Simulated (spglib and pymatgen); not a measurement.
Simulated powder pattern, Cu Kα, λ = 1.54184 Å (kinematic, ideal powder, no thermal factors, no anomalous dispersion; the 14 strongest lines at most, above 1 %, up to 2θ = 90°):

```tsv
2θ (°)	I/Imax (%)
13.73	100
13.83	46
28.46	9.2
29.05	8.3
29.77	17
30.57	9.1
33.59	15
35.23	19
35.90	10
37.61	10
41.98	9.6
42.04	17
43.13	11
46.05	11
```

Problem. Which structure gives this pattern?
(A) K(Nb3S4)2, P-3 (No. 147), a = b = 9.7340 Å, c = 3.4128 Å, α = β = 90.00°, γ = 120.00°
(B) Nb(SBr)2, P-1 (No. 2), a = 6.6230 Å, b = 6.6285 Å, c = 7.5577 Å, α = 89.95°, β = 67.90°, γ = 60.46°
(C) NaLaS2, I4₁/amd, origin choice 1 (No. 141), a = b = 5.7934 Å, c = 12.1599 Å, α = β = γ = 90.00°
(D) NaNbS6, Cc (No. 9), a = 7.5274 Å, b = 12.8047 Å, c = 7.2557 Å, α = γ = 90.00°, β = 97.47°

Solution. D, NaNbS6, Cc (No. 9), a = 7.5274 Å, b = 12.8047 Å, c = 7.2557 Å, α = γ = 90.00°, β = 97.47°

Other candidates: K(Nb3S4)2, DFT-relaxed, Materials Project mp-1223960; Nb(SBr)2, DFT-relaxed, Materials Project mp-1079487; NaLaS2, DFT-relaxed, Materials Project mp-675230.

The structure is the DFT-relaxed one (GGA, GGA+U or r2SCAN) of Materials Project entry mp-1210002. Worked out with spglib and pymatgen to 0.01 Å.
